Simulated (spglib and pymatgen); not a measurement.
Film: Ti10(GaSb)3, P-62m (No. 189), a = b = 7.8167 Å, c = 5.3124 Å, α = β = 90.00°, γ = 120.00°.

Substrate: Cu, Fm-3m (No. 225), a = b = c = 3.5774 Å, α = β = γ = 90.00°; face (111).

Question: How well do low-index faces of Ti10(GaSb)3 match Cu (111)? Give a small common cell within about 3 % in length and 1 % in angle.

Answer: This is not unique; one that fits is lattice matching after Zur and McGill, cells up to 250 Å², about 3 % in length and 1 % in angle, strain as put on the film; geometry alone, chemistry at the interface ignored.

| film face | film meshes | substrate meshes | area (Å²) | side 1 (Å) | side 2 (Å) | angle (°) | strain 1 (%) | strain 2 (%) |
|---|---|---|---|---|---|---|---|---|
| (001) | 1 | 9 | 49.9 | 7.59 | 7.59 | 60.0 | -2.9 | -2.9 |
| (100) | 5 | 36 | 199.5 | 7.59 | 26.29 | 90.0 | -2.9 | -1.0 |
| (110) | none | – | – | – | – | – | – | – |
| (101) | 2 | 24 | 133.0 | 7.59 | 17.53 | 90.0 | -2.9 | +1.8 |

Cu: Structure: Materials Project mp-30, relaxed with DFT.

Coordinates from mp-1217250 of the Materials Project (computed, not measured). (spglib and pymatgen; tolerance 0.01 Å.)
